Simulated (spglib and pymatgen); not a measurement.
**KFeSn3O8 structure problem**

Space group Cm (No. 8); a = 14.848 Å, b = 3.209 Å, c = 10.565 Å, α = γ = 90.00°, β = 134.60°

| atom | site | symmetry | x | y | z |
|---|---|---|---|---|---|
| K | 2a | m | 0.0009 | 0.5000 | 0.9981 |
| Fe | 2a | m | 0.1506 | 0.5000 | 0.8146 |
| Sn | 2a | m | 0.3424 | 0.0000 | 0.1697 |
| Sn | 2a | m | 0.3403 | 0.5000 | 0.4921 |
| Sn | 2a | m | 0.1639 | 0.0000 | 0.5204 |
| O | 2a | m | 0.3482 | 0.5000 | 0.0465 |
| O | 2a | m | 0.1509 | 0.0000 | 0.9462 |
| O | 2a | m | 0.2992 | 0.5000 | 0.6489 |
| O | 2a | m | 0.2035 | 0.0000 | 0.3604 |
| O | 2a | m | 0.4612 | 0.0000 | 0.6271 |
| O | 2a | m | 0.0398 | 0.5000 | 0.3731 |
| O | 2a | m | 0.3347 | 0.5000 | 0.2920 |
| O | 2a | m | 0.1646 | 0.0000 | 0.7108 |

Task: With the formal charges K +1, Fe +3, Sn +4, O -2, give the electrostatic site potentials and the Ewald energy per formula unit.

Result: Ewald energy -492.21 eV per KFeSn3O8 (-47491 kJ/mol). Potentials: K (2a) -12.67 V, Fe (2a) -35.28 V, Sn (2a at 0.342, 0.000, 0.170) -40.06 V, Sn (2a at 0.340, 0.500, 0.492) -39.35 V, Sn (2a at 0.164, 0.000, 0.520) -39.17 V, O (2a at 0.348, 0.500, 0.047) 23.04 V, O (2a at 0.151, 0.000, 0.946) 21.47 V, O (2a at 0.299, 0.500, 0.649) 24.79 V, O (2a at 0.204, 0.000, 0.360) 24.92 V, O (2a at 0.461, 0.000, 0.627) 24.93 V, O (2a at 0.040, 0.500, 0.373) 26.61 V, O (2a at 0.335, 0.500, 0.292) 26.46 V, O (2a at 0.165, 0.000, 0.711) 23.58 V (zero of potential: the cell average). This is the point-charge term alone, without repulsion, polarisation or covalency.

Coordinates from mp-1223574 of the Materials Project (computed, not measured). Worked out with spglib and pymatgen to 0.01 Å.
